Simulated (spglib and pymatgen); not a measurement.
Data:

```cif
data_B4Fe2O8
_chemical_formula_sum 'Fe2 B4 O8'
_space_group_name_H-M_alt 'P 1'
_space_group_IT_number 1
_cell_length_a 5.50829
_cell_length_b 5.50829
_cell_length_c 4.42432
_cell_angle_alpha 105.352
_cell_angle_beta 105.352
_cell_angle_gamma 61.385
loop_
_space_group_symop_operation_xyz
  'x, y, z'
loop_
_atom_site_label
_atom_site_type_symbol
_atom_site_fract_x
_atom_site_fract_y
_atom_site_fract_z
_atom_site_occupancy
Fe1 Fe 0.84880 0.15120 0.75000 1
Fe2 Fe 0.15120 0.84880 0.25000 1
B1 B 0.42130 0.20590 0.12530 1
B2 B 0.57870 0.79410 0.87470 1
B3 B 0.79410 0.57870 0.37470 1
B4 B 0.20590 0.42130 0.62530 1
O1 O 0.99460 0.29920 0.48140 1
O2 O 0.00540 0.70080 0.51860 1
O3 O 0.70080 0.00540 0.01860 1
O4 O 0.29920 0.99460 0.98140 1
O5 O 0.44750 0.27410 0.46635 1
O6 O 0.55250 0.72590 0.53365 1
O7 O 0.72590 0.55250 0.03365 1
O8 O 0.27410 0.44750 0.96635 1
```

Task: What is the symmetry of this crystal? Give space group, standard cell and sites.

Result: Monoclinic, point group 2/m, Pearson symbol mS28; the primitive cell holds 14 atoms. Sites, in one of the equivalent choices of origin:

Space group C2/c (No. 15); a = 9.4734 Å, b = 5.6232 Å, c = 4.4243 Å, α = γ = 90.00°, β = 107.93°

```
atom  site  symmetry       x       y       z
----  ----  --------  ------  ------  ------
Fe      4e         2  0.0000  0.1512  0.2500
B       8f         1  0.3136  0.1077  0.1253
O       8f         1  0.3531  0.3477  0.0186
O       8f         1  0.1392  0.5867  0.0336
```

Structure: Materials Project mp-1104448, relaxed with DFT. By spglib and pymatgen, symprec 0.01 Å.
